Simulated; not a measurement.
Process, species as SMILES: F[Si](Br)(Br)Br → Br[Si](Br)Br + F atom (the F-Si bond at the site shown breaks; other sites are not compared here)
Geometries: B3LYP-D3(BJ)/def2-TZVP minima from the program.

Quantity: bond dissociation energy (electronic energy difference), in kJ/mol. Correlated levels leave the core frozen unless marked. UHF or UKS for open shells. No spin-orbit coupling. Frozen are the shells of the preceding noble gas and the d and f shells that filled before the atom's block. Non-relativistic. CBS marks a two-point X^-3 extrapolation of the correlation energy; Hartree-Fock from the larger set. The bracket is a focal-point correction in the basis named.

```
level                                                                 program  bond dissociation energy (kJ/mol)  minus last row
-------------------------------------------------------------  --------------  ---------------------------------  --------------
PBE/def2-TZVPD                                                        unnamed                              610.6           -27.8
BLYP/def2-TZVPD                                                       unnamed                              595.1           -43.3
revPBE-D4/def2-TZVPD                                          unnamed + dftd4                              593.6           -44.8
PBE0/def2-TZVP                                                        unnamed                              601.7           -36.7
PBE0/def2-QZVPP                                                       unnamed                              604.3           -34.1
BHLYP-D3(BJ)/def2-TZVPD                                       unnamed + dftd3                              588.6           -49.8
r2SCANh/def2-TZVPD                                                    unnamed                              605.5           -32.9
HSE06/def2-TZVPD                                                      unnamed                              600.7           -37.7
LC-wPBE/def2-TZVPD                                                    unnamed                              626.2           -12.2
B2GP-PLYP-D4/def2-TZVPD                                       unnamed + dftd4                              623.3           -15.1
PBE-QIDH/def2-TZVPD                                                   unnamed                              619.5           -18.9
MP2/STO-3G                                                            unnamed                              355.5          -282.9
RI-MP2/def2-QZVPP                                                     unnamed                              668.9            30.5
CCSD(T)/6-31G                                                         unnamed                              417.4          -221.0
RI-MP2/CBS(def2-TZVPPD,def2-QZVPPD)+[CCSD(T)-MP2]/def2-TZVPPD         unnamed                              638.4             0.0
```
